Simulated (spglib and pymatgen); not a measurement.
**KNaNdNbO5: a form to analyse**

```cif
data_K2Na2Nb2Nd2O10
_chemical_formula_sum 'K2 Na2 Nd2 Nb2 O10'
_space_group_name_H-M_alt 'P4/nmm :1'
_space_group_IT_number 129
_space_group_name_Hall 'P 4ab 2ab -1ab'
_cell_length_a 5.74251
_cell_length_b 5.74251
_cell_length_c 8.26735
_cell_angle_alpha 90.000
_cell_angle_beta 90.000
_cell_angle_gamma 90.000
loop_
_space_group_symop_operation_xyz
  'x, y, z'
  '-y+1/2, x+1/2, z'
  '-x, -y, z'
  'y+1/2, -x+1/2, z'
  'x+1/2, -y+1/2, -z'
  '-y, -x, -z'
  '-x+1/2, y+1/2, -z'
  'y, x, -z'
  '-x+1/2, -y+1/2, -z'
  'y, -x, -z'
  'x+1/2, y+1/2, -z'
  '-y, x, -z'
  '-x, y, z'
  'y+1/2, x+1/2, z'
  'x, -y, z'
  '-y+1/2, -x+1/2, z'
loop_
_atom_site_label
_atom_site_type_symbol
_atom_site_symmetry_multiplicity
_atom_site_Wyckoff_symbol
_atom_site_fract_x
_atom_site_fract_y
_atom_site_fract_z
_atom_site_occupancy
K1 K 2 a 0.00000 0.00000 0.00000 1
Na1 Na 2 c 0.00000 0.50000 0.24216 1
Nd1 Nd 2 b 0.50000 0.50000 0.50000 1
Nb1 Nb 2 c 0.50000 0.00000 0.25569 1
O1 O 8 j 0.26808 0.23192 0.32821 1
O2 O 2 c 0.50000 0.00000 0.03069 1
```

Problem. With the formal charges K +1, Na +1, Nd +3, Nb +5, O -2, give the electrostatic site potentials and the Ewald energy per formula unit.

Solution. Ewald energy -296.35 eV per KNaNdNbO5 (-28593 kJ/mol). Potentials: K (2a) -10.07 V, Na (2c) -16.52 V, Nd (2b) -28.99 V, Nb (2c) -49.04 V, O (8j) 23.42 V, O (2c) 23.29 V (zero of potential: the cell average). This is the point-charge term alone, without repulsion, polarisation or covalency.

Structure: Materials Project mp-558212, relaxed with DFT. (spglib and pymatgen; tolerance 0.01 Å.)
